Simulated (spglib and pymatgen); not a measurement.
# La$_{3}$S$_{4}$ in I-43d

Space group I-43d (No. 220); a = b = c = 8.749 Å, α = β = γ = 90.00°

```json
[
 {"atom": "La", "site": "12a", "symmetry": "-4..", "x": "0.0000", "y": "0.2500", "z": "0.3750"},
 {"atom": "S", "site": "16c", "symmetry": ".3.", "x": "0.0746", "y": "0.0746", "z": "0.0746"}
]
```

Problem. Expand the sites to the full conventional cell.

Solution. 28 atoms, in fractional coordinates:

```tsv
atom	x	y	z
La	0.0000	0.2500	0.3750
La	0.0000	0.7500	0.1250
La	0.1250	0.0000	0.7500
La	0.2500	0.3750	0.0000
La	0.2500	0.6250	0.5000
La	0.3750	0.0000	0.2500
La	0.5000	0.2500	0.6250
La	0.5000	0.7500	0.8750
La	0.6250	0.5000	0.2500
La	0.7500	0.1250	0.0000
La	0.7500	0.8750	0.5000
La	0.8750	0.5000	0.7500
S	0.0746	0.0746	0.0746
S	0.0746	0.9254	0.4254
S	0.1754	0.3246	0.6754
S	0.1754	0.6754	0.8246
S	0.3246	0.3246	0.3246
S	0.3246	0.6754	0.1754
S	0.4254	0.0746	0.9254
S	0.4254	0.9254	0.5746
S	0.5746	0.4254	0.9254
S	0.5746	0.5746	0.5746
S	0.6754	0.1754	0.3246
S	0.6754	0.8246	0.1754
S	0.8246	0.1754	0.6754
S	0.8246	0.8246	0.8246
S	0.9254	0.4254	0.0746
S	0.9254	0.5746	0.4254
```

Structure: Materials Project mp-567, relaxed with DFT. Worked out with spglib and pymatgen to 0.01 Å.
